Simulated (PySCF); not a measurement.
Gas-phase reaction: Sn(CH3)4 = SnH4 + C4H8 (cis-2-butene)

Computed with PySCF (xtb for GFN2) and rigid-rotor harmonic-oscillator thermochemistry at 1 bar. S°(298 K) at PBE0/def2-TZVP differs from the NASA 1993 table for C4H8 (cis-2-butene) (-6 J/mol/K); whether the harmonic model or the table's entry is off was not settled. † marks an energy on the PBE0/def2-TZVP geometry and frequencies; other levels use their own. MP2 freezes the core. All species are closed-shell singlets. Sn: scalar-relativistic def2 core potential, no spin-orbit coupling. MP2 isn't extrapolated to the basis-set limit; its ΔH°(298 K) is 139.2 kJ in def2-SVP and 194.9 kJ in def2-TZVPP. The harmonic model lacks anharmonicity and excited electronic states, which grow with temperature; levels with a mode under 35 cm⁻¹ are left out. Internal rotation in Sn(CH3)4, C4H8 (cis-2-butene) is treated as a harmonic vibration of one conformer, which makes the entropy rough.

ΔH° and ΔS° at 298 K: GFN2-xTB -58 kJ, 109 J/K; MP2/def2-SVP† 139 kJ, 113 J/K; MP2/def2-TZVPP† 195 kJ, 113 J/K; PBE/def2-SVP 120 kJ, 108 J/K.

With the heat capacities included, give log10 K (1 bar) at 500, 800, 1400, 1600, 2000 K from GFN2-xTB, MP2/def2-SVP†, MP2/def2-TZVPP†, PBE/def2-SVP.


```tsv
T (K)	GFN2-xTB	MP2/def2-SVP†	MP2/def2-TZVPP†	PBE/def2-SVP
500	11.6	-8.8	-14.6	-7.0
800	9.1	-3.6	-7.2	-2.6
1400	7.2	0.0	-2.0	0.5
1600	6.9	0.6	-1.2	1.0
2000	6.4	1.4	0.0	1.7
```
